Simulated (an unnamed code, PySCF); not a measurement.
Gas-phase reaction in SMILES: C[Si](C)(C)C[SiH3] + 5 [H][H] (H2) → 4 C (CH4) + 2 [SiH4] (SiH4)
Each molecule is optimised on its own at B3LYP-D3(BJ)/def2-TZVP (unnamed code), one conformer each, not searched for the lowest. Frequencies are from the unnamed code or PySCF.

Property: energy of full hydrogenation (enthalpy at 298 K, with B3LYP-D3(BJ) rigid-rotor harmonic-oscillator terms), in kcal/mol. Cores are frozen in the correlated levels unless marked. Spin-orbit coupling is left out. Non-relativistic unless marked X2C. CBS marks a two-point X^-3 extrapolation of the correlation energy; Hartree-Fock from the larger set. [CCSD(T)-MP2]/basis is that difference in the basis named.

```tsv
level	program	energy of full hydrogenation (kcal/mol)
SVWN5/def2-TZVPD	unnamed code	-11.1
PBE-D4/def2-TZVPD	unnamed code + dftd4	-11.3
BLYP/def2-TZVPD	unnamed code	-29.5
SCS-MP2/cc-pV(D+d)Z	unnamed code	-28.5
```

**Question.** Predict the RI-MP2/CBS(aug-cc-pV(T+d)Z,aug-cc-pV(Q+d)Z)+[CCSD(T)-MP2]/aug-cc-pV(T+d)Z result (unnamed code).

**Answer.** -13.2 kcal/mol
